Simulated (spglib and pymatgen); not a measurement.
Space group C2/m (No. 12); a = 16.578 Å, b = 4.273 Å, c = 10.489 Å, α = 90.00°, β = 129.02°, γ = 90.00°

| atom | site | symmetry | x | y | z |
|---|---|---|---|---|---|
| Sm | 2b | 2/m | 0.0000 | 0.5000 | 0.0000 |
| Sm | 4i | m | 0.1714 | 0.0000 | 0.6850 |
| Sb | 4i | m | 0.3602 | 0.0000 | 0.5903 |
| Sb | 4i | m | 0.1712 | 0.0000 | 0.0245 |
| Pt | 4i | m | 0.1695 | 0.0000 | 0.2689 |
| Pt | 4i | m | 0.3771 | 0.0000 | 0.1554 |
| Pt | 2d | 2/m | 0.0000 | 0.5000 | 0.5000 |
| Pt | 4i | m | 0.0173 | 0.0000 | 0.3269 |

### Question
List all atoms of the conventional cell.

### Answer
28 atoms, in fractional coordinates:

```tsv
atom	x	y	z
Sm	0.0000	0.5000	0.0000
Sm	0.5000	0.0000	0.0000
Sm	0.1714	0.0000	0.6850
Sm	0.3286	0.5000	0.3150
Sm	0.6714	0.5000	0.6850
Sm	0.8286	0.0000	0.3150
Sb	0.1398	0.5000	0.4097
Sb	0.3602	0.0000	0.5903
Sb	0.6398	0.0000	0.4097
Sb	0.8602	0.5000	0.5903
Sb	0.1712	0.0000	0.0245
Sb	0.3288	0.5000	0.9755
Sb	0.6712	0.5000	0.0245
Sb	0.8288	0.0000	0.9755
Pt	0.1695	0.0000	0.2689
Pt	0.3305	0.5000	0.7311
Pt	0.6695	0.5000	0.2689
Pt	0.8305	0.0000	0.7311
Pt	0.1229	0.5000	0.8446
Pt	0.3771	0.0000	0.1554
Pt	0.6229	0.0000	0.8446
Pt	0.8771	0.5000	0.1554
Pt	0.0000	0.5000	0.5000
Pt	0.5000	0.0000	0.5000
Pt	0.0173	0.0000	0.3269
Pt	0.4827	0.5000	0.6731
Pt	0.5173	0.5000	0.3269
Pt	0.9827	0.0000	0.6731
```

Structure: Materials Project mp-11185, relaxed with DFT. Analysis: spglib and pymatgen, 0.01 Å.
